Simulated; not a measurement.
## Computed paths: Mn-vacancy pair in fcc Al, neutral cell

Defect: Mn-vacancy pair (Mn on one host Al site, one Al site vacant) in fcc Al, neutral cell. Method: PBE, PAW (plane waves to 420 eV).

Cell of 32 host sites held at the relaxed PBE lattice; a 3×3×3 k-point mesh shifted by half a step; Fermi-Dirac width 0.10 eV, spin-polarised; finite-size errors left in. No zero-point or tunnelling terms. The spin state grew from a typed start, and others were not tried. Forms of the defect that were not tried may lie lower.

Barriers: single points on a 5×5×5 k-point mesh shifted by half a step at the bands' geometries (they differ from the bands' own by up to 0.11 eV, and are uncertain by about as much).

| Route | Start site over the lowest site run (eV) | Hop (Å) | Forward barrier (eV) | Backward barrier (eV) | Neighbours at the start | Neighbours at the saddle | Saddle order | Forward, on the band's own sampling (eV) |
|---|---|---|---|---|---|---|---|---|
| direct exchange of Mn with the vacancy (Mn-vacancy distance between ideal sites 2.86 Å throughout) | 0.00 | 3.13 | 1.03 | 1.03 | Al at 2.70, 4 Al at 2.74, 6 Al at 2.79 Å | 4 Al at 2.56, 2 Al at 3.03, 2 Al at 3.04 Å | not checked, on a symmetry element | 1.13 |

Paths come from climbing-image nudged elastic band runs.  A band can be held on a symmetry element, so unchecked saddle points there may be too high.

The whole set of runs took roughly 2.5 core-hours.
